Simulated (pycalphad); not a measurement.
CALPHAD calculation (pycalphad, COST 507 light-alloy database (1999)), 1 atm. No gas phase is included, though pure Mg would boil below 1650 K. The database dates from 1999; later assessments differ in places, in temperatures and in the compounds included. Kinetics are ignored, which matters at the lower temperatures.

### Question
How does the equilibrium phase assembly of Mg-0.75Mn-2.03Al (at.%) change on cooling from 1650 K to 370 K?

### Answer
```tsv
T (K)	phases above	phases below
1065.6	liquid	β-Mn + liquid
913.2	β-Mn + liquid	β-Mn + hcp + liquid
896.8	β-Mn + hcp + liquid	AL8MN5_D810 + hcp + liquid
895.8	AL8MN5_D810 + hcp + liquid	AL8MN5_D810 + hcp
624.2	AL8MN5_D810 + hcp	AL11MN4 + AL8MN5_D810 + hcp
```
Changes were sought between steps of 40 K, so a narrower field can be missed.

Database names, with the compositions (at.%) that they take in these runs: AL8MN5_D810: Al 50-59 Mn 41-50; AL11MN4: Al 73 Mn 27.
